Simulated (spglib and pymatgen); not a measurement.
The cell below is in an arbitrary setting: basis, origin, orientation and order of atoms are not standard.

```yaml
crystal:
  lattice:
    - [-6.89747, 0.00000, 0.00000]
    - [6.89747, 0.00000, 3.54093]
    - [0.00000, 6.89747, 0.00000]
  atoms:
    - { symbol: Ni, position: [0.98340, 0.33498, 0.31830] }
    - { symbol: Ni, position: [0.73323, 0.33498, 0.56847] }
    - { symbol: Ni, position: [0.40147, 0.33498, 0.73637] }
    - { symbol: Ni, position: [0.40147, 0.83498, 0.06847] }
    - { symbol: Ni, position: [0.73323, 0.83498, 0.23637] }
    - { symbol: Ni, position: [0.98340, 0.83498, 0.48654] }
    - { symbol: Ni, position: [0.15130, 0.83498, 0.81830] }
    - { symbol: Ni, position: [0.15130, 0.33498, 0.98654] }
    - { symbol: P, position: [0.28674, 0.33498, 0.43303] }
    - { symbol: P, position: [0.84796, 0.33498, 0.87181] }
    - { symbol: P, position: [0.28674, 0.83498, 0.37181] }
    - { symbol: P, position: [0.84796, 0.83498, 0.93303] }
    - { symbol: Zr, position: [0.56735, 0.83498, 0.65242] }
    - { symbol: Zr, position: [0.56735, 0.33498, 0.15242] }
```

Question: Determine the space group and list the independent atoms.

Answer: Tetragonal, point group 4/mmm, Pearson symbol tP14; the primitive cell holds 14 atoms. Sites, in one of the equivalent choices of origin:

Space group P4₂/mnm (No. 136); a = 6.8975 Å, b = 6.8975 Å, c = 3.5409 Å, α = 90.00°, β = 90.00°, γ = 90.00°

| atom | site | symmetry | x | y | z |
|---|---|---|---|---|---|
| Zr | 2b | m.mm | 0.0000 | 0.0000 | 0.5000 |
| Ni | 8i | m.. | 0.0839 | 0.3341 | 0.0000 |
| P | 4g | m.2m | 0.2806 | 0.2806 | 0.5000 |

The structure is the DFT-relaxed one (GGA, GGA+U or r2SCAN) of Materials Project entry mp-505598. Worked out with spglib and pymatgen to 0.01 Å.
